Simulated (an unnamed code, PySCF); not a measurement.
Input for the unnamed code:
Input for the unnamed code:
```yaml
crystal:
  periodic: [false, false, false]
  atoms:
    - {symbol: Al, position_ang: [1.26522483, -0.09768023, 1.35069104]}
    - {symbol: H, position_ang: [0.96269110, -1.68363731, 1.24854830]}
    - {symbol: H, position_ang: [2.76599797, -0.44413377, 0.62153364]}
    - {symbol: H, position_ang: [2.33581031, 1.11430550, 0.53148215]}
    - {symbol: C, position_ang: [-1.98319908, -0.40032117, 0.86784726]}
    - {symbol: C, position_ang: [-1.16589855, -0.69906139, -0.37784145]}
    - {symbol: N, position_ang: [0.03266084, 0.13266517, -0.48253855]}
    - {symbol: C, position_ang: [0.85102880, -0.35309999, -1.58008628]}
    - {symbol: C, position_ang: [-0.31110275, 1.52771331, -0.69875170]}
    - {symbol: H, position_ang: [-1.30145698, -0.36783149, 1.72463916]}
    - {symbol: H, position_ang: [-2.50903594, 0.54848592, 0.79559903]}
    - {symbol: H, position_ang: [-2.71631998, -1.18700835, 1.02406371]}
    - {symbol: H, position_ang: [-0.82274197, -1.73413215, -0.32102100]}
    - {symbol: H, position_ang: [-1.78476675, -0.58776105, -1.28214376]}
    - {symbol: H, position_ang: [1.19461224, -1.35863238, -1.34003334]}
    - {symbol: H, position_ang: [1.72395345, 0.28686064, -1.68980496]}
    - {symbol: H, position_ang: [0.29735809, -0.37478621, -2.52589938]}
    - {symbol: H, position_ang: [-0.92675759, 1.66126393, -1.59591760]}
    - {symbol: H, position_ang: [-0.84740729, 1.91202951, 0.16711028]}
    - {symbol: H, position_ang: [0.60654401, 2.10477956, -0.80637713]}
basis:
  gaussian:
    orbitals: STO-3G
magnetization: {spin_polarized: true, initial_magnetization: 2}
correlation: {method: ccsd_t, electrons: outside_noble_gas}
accuracy: high
```

Q: Give the equivalent PySCF input.

A: One answer among several that fit: 
```python
from pyscf import gto, scf, cc

mol = gto.Mole()
mol.atom = '''
    Al    1.265225   -0.097680    1.350691
    H     0.962691   -1.683637    1.248548
    H     2.765998   -0.444134    0.621534
    H     2.335810    1.114305    0.531482
    C    -1.983199   -0.400321    0.867847
    C    -1.165899   -0.699061   -0.377841
    N     0.032661    0.132665   -0.482539
    C     0.851029   -0.353100   -1.580086
    C    -0.311103    1.527713   -0.698752
    H    -1.301457   -0.367831    1.724639
    H    -2.509036    0.548486    0.795599
    H    -2.716320   -1.187008    1.024064
    H    -0.822742   -1.734132   -0.321021
    H    -1.784767   -0.587761   -1.282144
    H     1.194612   -1.358632   -1.340033
    H     1.723953    0.286861   -1.689805
    H     0.297358   -0.374786   -2.525899
    H    -0.926758    1.661264   -1.595918
    H    -0.847407    1.912030    0.167110
    H     0.606544    2.104780   -0.806377
'''
mol.basis = 'sto-3g'
mol.charge = 0
mol.spin = 2
mol.verbose = 3
mol.build()

mf = scf.UHF(mol)
mf.kernel()

mycc = cc.CCSD(mf, frozen=10)
mycc.kernel()
et = mycc.ccsd_t()
print('E(CCSD(T)) = %.10f' % (mycc.e_tot + et))
```

Both were run: the unnamed code gave -450.684439 Eh and PySCF -450.684439 Eh, 0.000 mEh apart.
